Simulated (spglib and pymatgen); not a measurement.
Space group R3m, hexagonal axes (No. 160); a = b = 7.0429 Å, c = 17.2030 Å, α = β = 90.00°, γ = 120.00°

```csv
atom,site,symmetry,x,y,z
K,3a,3m,0.0000,0.0000,0.7400
Nb,3a,3m,0.0000,0.0000,0.9936
Cl,9b,.m,0.5078,0.0156,0.2469
Cl,9b,.m,0.1590,0.3180,0.0733
```

Which reflections appear in the electron diffraction pattern down [1 -1 0]?

one of each Friedel pair, out to 0.70 1/Å (kinematic intensities, thin crystal, no double diffraction; above 0.5 % of the strongest):

```json
[
 {"hkl": "003", "g (1/Å)": "0.174", "d (Å)": "5.734", "I (%)": "45"},
 {"hkl": "110", "g (1/Å)": "0.284", "d (Å)": "3.521", "I (%)": "3.9"},
 {"hkl": "113", "g (1/Å)": "0.333", "d (Å)": "3.001", "I (%)": "14"},
 {"hkl": "1 1 -3", "g (1/Å)": "0.333", "d (Å)": "3.001", "I (%)": "14"},
 {"hkl": "006", "g (1/Å)": "0.349", "d (Å)": "2.867", "I (%)": "90"},
 {"hkl": "116", "g (1/Å)": "0.450", "d (Å)": "2.223", "I (%)": "15"},
 {"hkl": "1 1 -6", "g (1/Å)": "0.450", "d (Å)": "2.223", "I (%)": "15"},
 {"hkl": "009", "g (1/Å)": "0.523", "d (Å)": "1.911", "I (%)": "1.9"},
 {"hkl": "220", "g (1/Å)": "0.568", "d (Å)": "1.761", "I (%)": "100"},
 {"hkl": "223", "g (1/Å)": "0.594", "d (Å)": "1.683", "I (%)": "7.4"},
 {"hkl": "2 2 -3", "g (1/Å)": "0.594", "d (Å)": "1.683", "I (%)": "7.4"},
 {"hkl": "119", "g (1/Å)": "0.595", "d (Å)": "1.680", "I (%)": "5.8"},
 {"hkl": "1 1 -9", "g (1/Å)": "0.595", "d (Å)": "1.680", "I (%)": "5.8"},
 {"hkl": "226", "g (1/Å)": "0.666", "d (Å)": "1.500", "I (%)": "22"},
 {"hkl": "2 2 -6", "g (1/Å)": "0.666", "d (Å)": "1.500", "I (%)": "22"},
 {"hkl": "0 0 12", "g (1/Å)": "0.698", "d (Å)": "1.434", "I (%)": "59"}
]
```

Structure: Materials Project mp-1223400, relaxed with DFT. Worked out with spglib and pymatgen to 0.01 Å.
